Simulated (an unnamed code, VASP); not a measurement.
# MnO (Manganosite) in two plane-wave programs, part 3 of 3

One calculation is typed for both programs; each brings its own data sets and cutoff. How far apart do they land? The cell is taken from a series of VASP runs on this material, whose earlier steps may have relaxed, scaled or displaced it; both programs get it as it stands.

VASP 6.6.1 and the unnamed code.

So far: The structure; the unnamed code: zone-centre phonons, LDA, DFT+U; VASP: zone-centre phonons, LDA, DFT+U; Differences.

## 5. The unnamed code: zone-centre phonons, PBEsol, DFT+U

Level of this step: the unnamed code beside VASP: Kohn-Sham DFT, plane waves, PBEsol, DFT+U (unnamed code).

Second derivatives magnify differences that forces hide, and they need a tight electronic threshold. The cell compared in this pair holds 22.13 Å³, against 21.30 Å³ for the pair before.

The cell is taken from a series of VASP runs on this material, whose earlier steps may have relaxed, scaled or displaced it; both programs get it as it stands.

input.yaml reads:

```yaml
crystal:
  lattice:
    - [0.0, 2.2283605017, 2.2283605017]
    - [2.2283605017, 0.0, 2.2283605017]
    - [2.2283605017, 2.2283605017, 0.0]
  atoms:
    - { symbol: Mn, position: [0.0, 0.0, 0.0], spin: 4.0 }
    - { symbol: O, position: [0.5, 0.5, 0.5] }
hamiltonian:
  xc: pbesol
  pseudopotentials: { kind: paw }
  hubbard: { sites: [{ species: Mn, l: d, u_eff: 3.9 }] }
magnetization:
  spin_polarized: true
kpoints:
  mp_grid: { grid: [12, 12, 12] }
scf:
  occupations: { method: gaussian, width: 0.03 }
phonons:
  method: dfpt
  qpoints: [[0, 0, 0]]
```

Launch:

```bash
$ dft run input.yaml --threads 4 --pin off --max-ram 9216MiB --backend cpu --events-out ev --progress --plain --runs-dir out
```

Numbers of over 12 decimals in the logs are rounded to 6 here.

The log of the run:

```text
[...]
Crystal: 2 atoms, lattice volume = 22.130 Å³
Basis set: ecut = 420 eV, 411 PW (Γ), exchange–correlation on 48×48×48 points (8 copies of the dense FFT grid, shifted against one another)
Bands: 17, of which v1, the nominal top of the filled ones, is band 11 counted from 1 (10 counted from 0)
Symmetry: 48 space group operations
[...]
k-points: 72 of 1728
[...]
k mesh reduced under 8 symmetry operations, with k and −k counted as one. Each operation leaves every solved perturbation unchanged. A smaller set is not considered because the run has a Hubbard term
  ASR residual: 2.733e-5 → 0.000e0 eV/Å²; symmetrization residual: 2.660e-6 eV/Å²
  ASR residual per site (eV/Å²): 5.61e-6 2.73e-5
  Γ frequencies (cm⁻¹): 0.00 0.00 0.00 257.60 257.60 257.60
[...]
--- Phonons (arbitrary-q DFPT): 1 explicit q-point ---
[...]
[key lines of the parts left out:]
SCF converged after 5 iterations
Magnetization: 5.0000 μB (13.0000 up, 8.0000 down)
Free energy (F): -4428.649813 eV
Fermi energy:    12.554918 eV
```

Run time: 26 s. Hardware: 4 threads of Arm Neoverse N1, shared host; peak memory 0.53 GiB; 90 s of CPU time.

## 6. VASP: zone-centre phonons, PBEsol, DFT+U

The same cell, functional, mesh and smearing now go to VASP, with its own data sets and cutoff.

INCAR reads:

```
SYSTEM = MnO
PREC = Accurate
ENCUT = 520
EDIFF = 1E-08
NELM = 100
ISMEAR = 0
SIGMA = 0.03
LREAL = .FALSE.
ALGO = Normal
GGA = PS
NBANDS = 19
ISPIN = 2
MAGMOM = 4 0
LDAU = .TRUE.
LDAUTYPE = 2
LDAUL = 2 -1
LDAUU = 3.9 0
LDAUJ = 0 0
LDAUPRINT = 1
LASPH = .TRUE.
LMAXMIX = 4
LORBIT = 11
LWAVE = .FALSE.
LCHARG = .FALSE.
KPAR = 4
IBRION = 6
NFREE = 2
POTIM = 0.015
NSW = 1
ISIF = 2
```

POSCAR reads:

```
MnO
1.0
    0.0000000000      2.2283605017      2.2283605017
    2.2283605017      0.0000000000      2.2283605017
    2.2283605017      2.2283605017      0.0000000000
Mn O
1 1
Direct
    0.0000000000      0.0000000000      0.0000000000
    0.5000000000      0.5000000000      0.5000000000
```

KPOINTS reads:

```
Automatic mesh
0
Gamma
12 12 12
0 0 0
```

The projector-augmented-wave data sets are Mn_pv and O (PBE family, release 64).

Launch:

```bash
$ mpirun -np 4 vasp_std
```

The log of the run:

```text
[banner, memory and clock lines left out]
running    4 mpi-ranks, on    1 nodes
[...]
|                                                                             |
|               ----> ADVICE to this user running VASP <----                  |
|                                                                             |
|     You enforced a specific xc type in the INCAR file but a different       |
|     [... a line on the potential file left out ...]
|     I HOPE YOU KNOW WHAT YOU ARE DOING!                                     |
|                                                                             |

 LDA part: xc-table for (Slater+PW92), standard interpolation
 POSCAR, INCAR and KPOINTS ok, starting setup
[...]
entering main loop
       N       E                     dE             d eps       ncg     rms          rms(c)
DAV:   1     0.170493454104E+03    0.17049E+03   -0.10575E+04  5480   0.118E+03
DAV:   2    -0.797458965246E+01   -0.17847E+03   -0.16596E+03  5686   0.334E+02
DAV:   3    -0.165127250058E+02   -0.85381E+01   -0.84690E+01  6064   0.796E+01
DAV:   4    -0.165788015004E+02   -0.66076E-01   -0.66060E-01  6030   0.730E+00
[...]
DAV:  14    -0.162466490690E+02   -0.21011E-05   -0.15765E-06  5779   0.139E-02    0.412E-03
DAV:  15    -0.162466497784E+02   -0.70943E-06   -0.17336E-07  5959   0.386E-03    0.903E-04
DAV:  16    -0.162466497688E+02    0.96579E-08   -0.11090E-08  5368   0.837E-04
   1 F= -.16246650E+02 E0= -.16246647E+02  d E =-.567424E-05  mag=     5.0000
[... from here on, the cycles between the ionic steps are left out ...]
   2 F= -.16246268E+02 E0= -.16246265E+02  d E =-.560957E-05  mag=     5.0000
   3 F= -.16246268E+02 E0= -.16246265E+02  d E =-.560937E-05  mag=     5.0000
   4 F= -.16246261E+02 E0= -.16246259E+02  d E =-.560929E-05  mag=     5.0000
   5 F= -.16246261E+02 E0= -.16246259E+02  d E =-.560831E-05  mag=     5.0000
 Finite differences progress:
  Degree of freedom:   2/  2
  Displacement:        2/  2
  Total:               4/  4
```

From OUTCAR (step 6):

```text
  Total        0.0083850      0.0011009      0.0011009      0.0000000      0.0000000      0.0000000
  in kB        0.6070510      0.0797053      0.0797053      0.0000000      0.0000000      0.0000000
  external PRESSURE =       0.2554872 kB  Pullay stress =       0.0000000 kB

 POSITION                                       TOTAL-FORCE (eV/Angst)
 -----------------------------------------------------------------------------------
      0.00000      0.00000      0.00000        -0.051869      0.000000      0.000000
      2.21336      2.22836      2.22836         0.051869      0.000000      0.000000
 -----------------------------------------------------------------------------------
    total drift:                                0.000075     -0.000000     -0.000000

  FREE ENERGIE OF THE ION-ELECTRON SYSTEM (eV)
  ---------------------------------------------------
  free  energy   TOTEN  =       -16.2462614058 eV

  energy  without entropy=      -16.2462557975  energy(sigma->0) =      -16.24625860

 magnetization (x)
# of ion       s       p       d       tot
------------------------------------------
    1        0.032   0.027   4.556   4.614
    2        0.023   0.127   0.000   0.150
--------------------------------------------------
tot          0.055   0.154   4.556   4.765

[... 1 part as in an earlier step ...]

[... 1 further part left out ...]
```

## 7. Differences

What differs besides the data sets and the points named for the pairs above, as far as they apply: the unnamed code makes its cores anew for this functional, VASP keeps those of its PBE data sets. Total energies have different zeros and are not compared.

The two programs side by side:

```
                  quantity  unnamed  VASP  difference
optical mode 1 to 3 (cm⁻¹)   257.6  275.2     -6.40 %
```

Modes are paired by rising frequency and degeneracy, not by their patterns, so a pair may still set unlike modes beside each other.

## 8. Results

```
r.m.s. difference of the optical zone-centre modes, each program's sorted by frequency (zone-centre phonons, LDA, DFT+U)    : 17 cm⁻¹
difference in optical mode 1 to 3 (zone-centre phonons, LDA, DFT+U)                                                         : -5.8 %
r.m.s. difference of the optical zone-centre modes, each program's sorted by frequency (zone-centre phonons, PBEsol, DFT+U) : 18 cm⁻¹
difference in optical mode 1 to 3 (zone-centre phonons, PBEsol, DFT+U)                                                      : -6.4 %
```

What this shows: The r.m.s. difference of the optical zone-centre modes, each program's sorted by frequency is 17 cm⁻¹ (zone-centre phonons, LDA, DFT+U). Among the rows given in per cent, the largest difference of the zone-centre phonons, LDA, DFT+U pair is in optical mode 1 to 3, -5.8 %. Among the rows given in per cent, the largest difference of the zone-centre phonons, PBEsol, DFT+U pair is in optical mode 1 to 3, -6.4 %. How closely two codes agree says nothing of how well the functional describes the real material.

[Lines on the potential files, build, host, timing and source positions are cut from VASP's logs without a mark.]

[Logs are printed without paths, hosts, clocks, repeated set-up lines and the standing remarks that a program may print on its own settings, such as how far it seeks lower states.]

[Hosts, paths, dates, database ids (printed as entryN), source tags and the programs' standing remarks are cut or masked in the printed files.]
